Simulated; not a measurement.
Band structure of Li₂FeCoO₄ (P1, 8 atoms in the cell).

```
Li2FeCoO4
1.0
    5.10791     0.00000     0.00000
    0.00000     2.95580     0.00000
   -1.74710     0.00000     4.88182
Li Fe Co O
2 1 1 4
Cartesian
  2.47114   1.56107   0.03877
  0.06733   0.02177  -0.06839
  1.73096  -0.11022   2.45165
 -0.90195   1.47243   2.48619
 -0.01376  -0.06040   3.55860
  3.35712   0.07255   1.30639
  2.44185   1.45550   3.39829
  0.92973   1.49890   1.47397
```
Moments meant for the start (each program seeds them in its own way; μB, in the order of the atoms Li Li Fe Co O O O O): 0.0 0.0 4.0 3.0 0.0 0.0 0.0 0.0.

Method: PBEsol, PAW files made with PBE (plane waves).

Settings: kpoints.mp_grid.grid = 3 5 3; hamiltonian.xc = pbesol; hamiltonian.pseudopotentials = {kind: paw} (the program's default PAW files); magnetization.spin_polarized = true; scf.occupations.method = fermi_dirac; scf.occupations.width = 0.05 eV; kpoints.band_path.npoints = 8.

The starting cell comes from a database of computed structures (which also holds hypothetical and non-ambient phases and stackings), without a prior relaxation at this level. Its atoms were displaced at random from the sites of space group no. 10. With one magnetic atom in the cell only a parallel order is possible. The program warned that a starting moment was not kept.

Levels in eV from the Fermi level, bands 29 to 36 of the first spin channel:
```tsv
point	29	30	31	32	33	34	35	36
Γ	-1.41	-1.01	-0.85	-0.51	1.02	1.13	1.27	1.89
Y	-1.39	-0.94	-0.84	-0.49	0.75	0.99	1.26	1.84
H	-1.16	-0.81	-0.71	-0.38	0.45	0.68	1.01	1.78
C	-1.18	-0.77	-0.68	-0.35	0.29	0.52	1.04	1.79
E	-1.36	-0.93	-0.73	-0.51	1.09	1.14	1.24	1.43
M1	-1.34	-0.94	-0.70	-0.51	0.91	1.03	1.14	1.29
A	-1.35	-0.95	-0.70	-0.49	0.72	0.89	1.03	1.28
X	-1.12	-0.92	-0.68	-0.50	0.54	0.84	0.98	1.73
H1	-1.16	-0.81	-0.71	-0.38	0.45	0.68	1.01	1.78
```

Bands cross the Fermi level along this path, so the cell is metallic at this level.

The net moment of the cell came out as 1.00 μB.

Keys are those of the program.
